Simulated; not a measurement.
# K3AuS (built on the sites of a database entry of K3AuO): following an unstable mode

Aim: this structure of K3AuS (built on the sites of a database entry of K3AuO) is to be tested for unstable modes, and one is followed downhill.

Calculated with an electronic-structure code; DFT PBEsol, scalar-relativistic, plane waves, PAW.

This is a report of a sequence of runs, with most program output left out.

The structure was built from a prototype and need not be the compound's stable phase.

## Step 1: Set-up

Symmetry: Pm-3m, No. 221, cubic system. Conventional cell: a = 5.912 Å, b = 5.912 Å, c = 5.912 Å, α = 90.00°, β = 90.00°, γ = 90.00°. K has 2 S at 2.96 Å nearest. Nearest to Au lie 12 K at 4.18 Å. Nearest to S lie 6 K at 2.96 Å. Farther neighbours and most contacts between anions are not listed.

## Step 2: Phonons on a q mesh

The cell comes from relaxations at this level that are not shown. Stability and thermal properties need the whole zone. Linear response on a 2×2×2 q mesh gives force constants as far as a supercell of that size would, and the tensors from the zone-centre run are typed in so that the long-range dipole term is interpolated apart.

Input file input.yaml:

```yaml
crystal:
  lattice:
    - [5.9119141002, 0.0, 0.0]
    - [0.0, 5.9119141002, 0.0]
    - [0.0, 0.0, 5.9119141002]
  atoms:
    - { symbol: K, position: [0.5, 0.5, 0.0] }
    - { symbol: K, position: [0.0, 0.5, 0.5] }
    - { symbol: K, position: [0.5, 0.0, 0.5] }
    - { symbol: Au, position: [0.0, 0.0, 0.0] }
    - { symbol: S, position: [0.5, 0.5, 0.5] }
kpoints:
  mp_grid: { grid: [4, 4, 4] }
hamiltonian:
  xc: pbesol
scf:
  occupations: { method: fixed }
output:
  eigenvalues: true
phonons:
  method: dfpt
  qmesh: [2, 2, 2]
  temperatures: { t_max: 1000, t_step: 50 }
  qpath:
    path:
      - [[0.0, 0.0, 0.0], [0.0, 0.5, 0.0], [0.5, 0.5, 0.0], [0.0, 0.0, 0.0], [0.5, 0.5, 0.5], [0.0, 0.5, 0.0]]
      - [[0.5, 0.5, 0.5], [0.5, 0.5, 0.0]]
    npoints: 10
  non_analytic_term:
    high_frequency_dielectric_tensor: [[3.47, 0.0, 0.0], [0.0, 3.47, 0.0], [0.0, 0.0, 3.47]]
    born_effective_charges:
      - { species: K, tensor: [[1.1104, 0.0, 0.0], [0.0, 1.1104, 0.0], [0.0, 0.0, 1.1676]] }
      - { species: K, tensor: [[1.1676, 0.0, 0.0], [0.0, 1.1104, 0.0], [0.0, 0.0, 1.1104]] }
      - { species: K, tensor: [[1.1104, 0.0, 0.0], [0.0, 1.1676, 0.0], [0.0, 0.0, 1.1104]] }
      - { species: Au, tensor: [[-1.232, 0.0, 0.0], [0.0, -1.232, 0.0], [0.0, 0.0, -1.232]] }
      - { species: S, tensor: [[-2.1565, 0.0, 0.0], [0.0, -2.1565, 0.0], [0.0, 0.0, -2.1565]] }
    source: "zone-centre run at this cell"
```

Launch:

```sh
> dft run input.yaml --threads 8 --pin off --max-ram 14336MiB --backend cpu --events-out ev --progress --plain --runs-dir out
```

Elapsed: 1.8 min, on 8 threads of Arm Neoverse N1, shared host; peak memory 1.2 GiB.

This step gave:

- gap on the k-mesh: 1.661 eV
- volume per atom: 41.33 Å³
- sum-rule residual before enforcement: 9.56e-5 eV/Å²
- lowest frequency on the path: -53.27 cm⁻¹
- point group: m-3m
- highest frequency on the path or at a solved wavevector: 262.3 cm⁻¹
- highest optical mode at the zone centre (no LO-TO term): 239.4 cm⁻¹
- lowest optical zone-centre mode: -33.87 cm⁻¹
- lowest mode on the q mesh (acoustic modes at Γ apart): -53.27 cm⁻¹

Frequencies (cm⁻¹) solved at each irreducible wavevector; negative means imaginary. Frequencies by wavevector, by row:

```
q in reciprocal lattice units  star  mode 1  mode 2  mode 3  mode 4  mode 13  mode 14  mode 15
                        0 0 0     1   -33.9   -33.9   -33.9   -21.3    239.4    239.4    239.4
                     0 0 -0.5     3   -28.6   -28.6   -21.7   -21.7    212.9    239.6    239.6
                  0 -0.5 -0.5     3   -52.8   -35.6   -35.6   -11.9    199.9    200.5    239.7
               -0.5 -0.5 -0.5     1   -53.3   -53.3   -53.3   -29.8    201.9    201.9    206.9
```

Interpolated from a 2×2×2 q mesh, with the LO-TO term (at Γ the limit along the path; where Γ stands inside the path, tables give the limit on arrival). Phonon branches along the path, in cm⁻¹:

```csv
point,branch 1,branch 2,branch 3,branch 4,branch 12,branch 13,branch 14,branch 15
Γ,-34,-34,-21,-21,100,239,239,262
halfway,-32,-32,-19,-19,132,240,240,248
X,-29,-29,-22,-22,187,213,240,240
halfway,-46,-28,-26,-23,184,206,233,240
M,-53,-36,-36,-12,200,200,200,240
halfway,-42,-29,-28,-17,134,225,240,246
Γ,-34,-34,-21,-21,100,239,239,262
halfway,-41,-38,-38,-21,135,226,226,246
R,-53,-53,-53,-30,202,202,202,207
halfway,-47,-43,-36,-26,183,203,226,237
X,-29,-29,-22,-22,187,213,240,240
jump to R,-53,-53,-53,-30,202,202,202,207
halfway,-53,-44,-44,-27,196,201,201,232
M,-53,-36,-36,-12,200,200,200,240
```

Symmetry leaves 4 wavevectors to solve. The lowest mode among them, the acoustic zeros apart, lies at q = (-0.5, -0.5, -0.5) and is imaginary, 53.3i cm⁻¹, so the energy falls along it.

## Step 3: The mode frozen in, largest atomic shift 0 Å

The mode followed lies at q = (-0.5, -0.5, -0.5) with frequency 53.3i cm⁻¹ and is 3-fold degenerate, the softest among the wavevectors solved. At small amplitude the distorted cell has space group no. 167 by a symmetry search on the positions. The undistorted cell that holds it gives the zero of energy on the same k mesh.

System of this step: K3AuS (built on the sites of a database entry of K3AuO). Symmetry: Pm-3m, No. 221, cubic system. Conventional cell: a = 5.912 Å, b = 5.912 Å, c = 5.912 Å, α = 90.00°, β = 90.00°, γ = 90.00°. Nearest to K lie 2 S at 2.96 Å. Nearest to Au lie 12 K at 4.18 Å. S has 6 K at 2.96 Å nearest. Farther neighbours and most contacts between anions are not listed.

Input file input.yaml:

```yaml
crystal:
  lattice:
    - [5.9119141002, 5.9119141002, 0.0]
    - [5.9119141002, 0.0, 5.9119141002]
    - [5.9119141002, 0.0, -5.9119141002]
  atoms:
    - { symbol: K, position: [0.5, 0.0, 0.0] }
    - { symbol: K, position: [0.5, 0.5, 0.5] }
    - { symbol: K, position: [0.5, 0.0, 0.5] }
    - { symbol: K, position: [0.5, 0.5, 0.0] }
    - { symbol: K, position: [0.0, 0.5, 0.0] }
    - { symbol: K, position: [0.0, 0.0, 0.5] }
    - { symbol: Au, position: [0.0, 0.0, 0.0] }
    - { symbol: Au, position: [0.0, 0.5, 0.5] }
    - { symbol: S, position: [0.5, 0.25, 0.75] }
    - { symbol: S, position: [0.5, 0.75, 0.25] }
kpoints:
  mp_grid: { grid: [4, 4, 4] }
hamiltonian:
  xc: pbesol
scf:
  occupations: { method: gaussian, width: 0.02 }
output:
  forces: true
  stress: true
  eigenvalues: true
```

Elapsed: 3.5 s, on 8 threads; peak memory 1.2 GiB; 22 s of CPU time.

Numbers from this step:

```
pressure                         : 0.006581 GPa
gap on the k-mesh                : 1.663 eV
energy from the undistorted cell : 0 meV/atom
```

At this level the gap is 1.66 eV on the k-mesh of the self-consistent run, which can miss the band edges.

## Step 4: The mode frozen in, largest atomic shift 0.6 Å

The atoms are moved along the unstable eigenvector, the largest shift by 0.6 Å, with the cell fixed.

Input file input.yaml:

```yaml
crystal:
  lattice:
    - [5.9119141002, 5.9119141002, 0.0]
    - [5.9119141002, 0.0, 5.9119141002]
    - [5.9119141002, 0.0, -5.9119141002]
  atoms:
    - { symbol: K, position: [0.5717642478, 0.0, 0.0] }
    - { symbol: K, position: [0.4282357522, 0.5, 0.5] }
    - { symbol: K, position: [0.5717642478, -0.0717642478, 0.5] }
    - { symbol: K, position: [0.4282357522, 0.5717642478, 0.0] }
    - { symbol: K, position: [0.0, 0.4282357522, 0.0] }
    - { symbol: K, position: [0.0, 0.0717642478, 0.5] }
    - { symbol: Au, position: [0.0, 0.0, 0.0] }
    - { symbol: Au, position: [0.0, 0.5, 0.5] }
    - { symbol: S, position: [0.5, 0.25, 0.75] }
    - { symbol: S, position: [0.5, 0.75, 0.25] }
kpoints:
  mp_grid: { grid: [4, 4, 4] }
hamiltonian:
  xc: pbesol
scf:
  occupations: { method: gaussian, width: 0.02 }
output:
  forces: true
  stress: true
  eigenvalues: true
```

Run time: 4.9 s. Hardware: 8 threads; peak memory 1.4 GiB.

This step gave:

```yaml
pressure: -0.4596 GPa
gap_on_the_k_mesh: 1.679 eV
energy_from_the_undistorted_cell: -31.68 meV/atom
```

The energy, extrapolated to zero smearing, is -31.68 meV/atom against the undistorted cell.

The run ends at a pressure of -0.46 GPa, with forces up to 0.11 eV/Å.

## Step 5: Energy along the mode, all amplitudes (two of the runs are shown above)

An imaginary frequency means negative curvature, so the energy should fall and then rise again as anharmonic terms take over.

This step gave:

```
depth at the lowest point sampled  : 31.68 meV/atom
largest atomic shift at that point : 0.6 Å
```

Table of energy from the parent by largest atomic shift:

| largest atomic shift (Å) | energy from the parent (meV/atom) |
| --- | --- |
| 0.000 | 0 |
| 0.040 | -0.195 |
| 0.080 | -0.778 |
| 0.140 | -2.36 |
| 0.220 | -5.69 |
| 0.320 | -11.5 |
| 0.450 | -20.8 |
| 0.600 | -31.7 |

Displacement at unit largest shift by atom:

```csv
atom,x (Å),y (Å),z (Å),size
K1,0.707,0.707,0.000,1.000
K2,-0.707,-0.707,0.000,1.000
K3,0.000,0.707,-0.707,1.000
K4,0.000,-0.707,0.707,1.000
K5,-0.707,0.000,-0.707,1.000
K6,0.707,0.000,0.707,1.000
Au7,0.000,0.000,0.000,0.000
Au8,0.000,0.000,0.000,0.000
S9,0.000,0.000,0.000,0.000
S10,0.000,0.000,0.000,0.000
```

The lowest of the steps tried is the last one, at 0.6 Å, 31.7 meV/atom below the parent; the bottom of the well need not coincide with a step.

## Step 6: Relaxing from the distorted cell

Starting from the lowest point found, all atoms and the cell are let go, so that strain and other modes of the same symmetry can join in.

Edit input.yaml of step 4 so:

```diff
@@ -21,3 +21,3 @@
 scf:
-  occupations: { method: gaussian, width: 0.02 }
+  occupations: { method: fixed }
 output:
@@ -26 +26,6 @@
   eigenvalues: true
+relax:
+  adjacent_minimum: "off"
+  f_tol: 0.002
+  max_steps: 120
+  cell: { stress_tol: 0.03 }
```

The job ended after 40 s (8 threads; peak memory 1.5 GiB; 5 min of CPU time).

The steps of the relaxation:

```
step  energy less that of the first step (eV)  largest force component (eV/Å)  pressure (GPa)  volume (Å³)
   1                                   0.0000                          0.0771           -0.46       413.25
   2                                  -0.0457                          0.0719           -0.35       407.44
   3                                  -0.1375                          0.0036           -0.04       390.83
   4                                  -0.1402                          0.0027           -0.02       389.28
   5                                  -0.1419                          0.0011            0.00       387.00
   6                                  -0.1419                          0.0003            0.00       386.94
  7*                                  -0.1413                          0.0003            0.00       386.94
```

Relaxation steps marked * repeat the geometry before them on a plane-wave basis chosen anew for their cell, so energy and pressure can jump there.

The run keeps the 12 symmetry operations that it works with, so distortions that break them were not tested.

```csv
"conventional cell, symmetrised",before,after,change
a (Å),8.361,8.307,-0.6 %
b (Å),8.361,8.307,-0.6 %
c (Å),20.479,19.425,-5.1 %
volume (Å³/atom),41.33,38.69,-6.4 %
```

The atoms that moved most (Å, as changes of fractional coordinates times the final cell):

```csv
atom,dx,dy,dz,length
K2,-0.178,-0.178,0.000,0.252
K5,-0.178,0.000,-0.178,0.252
K6,0.178,0.000,0.178,0.252
K4,0.000,-0.178,0.178,0.252
K3,0.000,0.178,-0.178,0.252
K1,0.178,0.178,0.000,0.252
```

The relaxed structure:

```cif
data_structure
_symmetry_space_group_name_H-M 'P 1'
_symmetry_Int_Tables_number 1
_cell_length_a 8.3069
_cell_length_b 8.3069
_cell_length_c 8.0577
_cell_angle_alpha 90.000
_cell_angle_beta 58.972
_cell_angle_gamma 60.000
_cell_volume 386.94
loop_
_atom_site_label
_atom_site_type_symbol
_atom_site_fract_x
_atom_site_fract_y
_atom_site_fract_z
_atom_site_occupancy
K1 K 0.60211 0.00000 0.00000 1
K2 K 0.39789 0.50000 0.50000 1
K3 K 0.60211 0.89789 0.50000 1
K4 K 0.39789 0.60211 0.00000 1
K5 K 0.00000 0.39789 0.00000 1
K6 K 0.00000 0.10211 0.50000 1
Au7 Au 0.00000 0.00000 0.00000 1
Au8 Au 0.00000 0.50000 0.50000 1
S9 S 0.50000 0.25000 0.75000 1
S10 S 0.50000 0.75000 0.25000 1
```

This step gave:

```yaml
pressure: 0.003892 GPa
gap_on_the_k_mesh: 1.631 eV
volume_per_atom: 38.69 Å³
```

The distorted start has space group R-3c; the relaxation ends in R-3c.

## Step 7: Results

- unstable mode of the parent: q = (-0.5, -0.5, -0.5), 53i cm⁻¹
- depth at the lowest point sampled: 31.7 meV/atom
- largest atomic shift at that point: 0.6 Å
- space group reached (within 0.01 Å): R-3c
- energy gained over the parent (first relaxation, on the mesh of the frozen mode): 45.8 meV/atom
- volume per atom, phase reached: 38.7 Å³
- gap on the k-mesh, phase reached: 1.63 eV

In words: Along this mode the structure falls into R-3c, 45.8 meV/atom below the parent. At the parent's cell the well is 31.68 meV/atom deep on the steps tried, with its lowest point at a shift of 0.6 Å. That is the last step tried, so the steps alone don't bracket the bottom of the well. Relaxing atoms and cell changes the gain by +14.12 meV/atom against the lowest step (energies at zero smearing). The modes of the phase reached were not computed on this path. Of the 4 patterns followed to their end from this parent, this one ends 5.79 meV/atom above the lowest, Imma. Each path keeps the symmetry of its pattern, so a lower phase may lie along a pattern not tried. Spin-orbit coupling is left out, which can matter for the heavy elements here. The starting cell was built on a prototype and not taken from a measurement, so the phase need not exist.

[Logs are printed without paths, hosts, clocks, repeated set-up lines and the standing remarks that a program may print on its own settings, such as how far it seeks lower states.]

[Hosts, paths, dates, database ids (printed as entryN), source tags and the programs' standing remarks are cut or masked in the printed files.]
